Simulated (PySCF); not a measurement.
Gas-phase reaction: 2 SiHF3 = SiH2F + F + SiF4

Computed with PySCF and rigid-rotor harmonic-oscillator thermochemistry at 1 bar. † marks an energy on the PBE0/def2-TZVP geometry and frequencies; other levels use their own. CCSD(T) freezes the core. 6-31G* has spherical d functions here. Open shells (unrestricted): SiH2F (multiplicity 2), F (multiplicity 2); the rest are closed-shell singlets. Spin-orbit splitting is ignored; it lowers the true energy and changes the entropy of F. B3LYP is the form with VWN-RPA correlation. SiH2F: computed as isolated molecules; such fragments, hydroxides, amides, oligomers or adducts are transient or little studied in the gas. CCSD(T) isn't extrapolated to the basis-set limit.

CCSD(T)/def2-TZVPP† gives ΔH°(298 K) = 670 kJ.

Question: What do B3LYP/6-31G*, LDA/def2-TZVP†, r2SCAN/def2-TZVP† give?

Answer: B3LYP/6-31G*: 658 kJ; LDA/def2-TZVP†: 762 kJ; r2SCAN/def2-TZVP†: 664 kJ. For scale, ΔH°(298 K) is 670 kJ at this level, 683 kJ at ωB97M-V/def2-TZVP†, and runs from 511 to 762 kJ over the 20 levels computed.
